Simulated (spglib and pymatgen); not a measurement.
BaSb₂Pd in Cmcm

Space group Cmcm (No. 63); a = 4.9247 Å, b = 18.5287 Å, c = 5.0112 Å, α = β = γ = 90.00°

```tsv
atom	site	symmetry	x	y	z
Ba	4c	m2m	0.0000	0.3936	0.2500
Sb	4c	m2m	0.0000	0.0415	0.2500
Sb	4c	m2m	0.0000	0.2486	0.7500
Pd	4c	m2m	0.0000	0.1872	0.2500
```

In the conventional cell, repeated periodically, the Pd atom at (0.0000, 0.1872, 0.2500) of the first cell is removed; no atom relaxes.

Task: What space group results, and how do the sites split?

Result: Orthorhombic, point group mm2 (order 4, from 8), Pearson symbol oP15. Geometry alone; nothing is said of energy. Sites in one of the equivalent settings:

Space group Pmm2 (No. 25); a = 4.925 Å, b = 5.011 Å, c = 18.529 Å, α = β = γ = 90.00°

| atom | site | symmetry | x | y | z |
|---|---|---|---|---|---|
| Ba | 1d | mm2 | 0.5000 | 0.5000 | 0.1064 |
| Ba | 1a | mm2 | 0.0000 | 0.0000 | 0.3936 |
| Sb | 1d | mm2 | 0.5000 | 0.5000 | 0.4585 |
| Sb | 1a | mm2 | 0.0000 | 0.0000 | 0.0415 |
| Sb | 1c | mm2 | 0.5000 | 0.0000 | 0.2514 |
| Sb | 1b | mm2 | 0.0000 | 0.5000 | 0.2486 |
| Pd | 1a | mm2 | 0.0000 | 0.0000 | 0.1872 |
| Pd | 1d | mm2 | 0.5000 | 0.5000 | 0.3128 |
| Ba | 1b | mm2 | 0.0000 | 0.5000 | 0.6064 |
| Ba | 1c | mm2 | 0.5000 | 0.0000 | 0.8936 |
| Sb | 1b | mm2 | 0.0000 | 0.5000 | 0.9585 |
| Sb | 1c | mm2 | 0.5000 | 0.0000 | 0.5415 |
| Sb | 1a | mm2 | 0.0000 | 0.0000 | 0.7514 |
| Sb | 1d | mm2 | 0.5000 | 0.5000 | 0.7486 |
| Pd | 1c | mm2 | 0.5000 | 0.0000 | 0.6872 |

Structure: Materials Project mp-9768, relaxed with DFT. (spglib and pymatgen; tolerance 0.01 Å.)
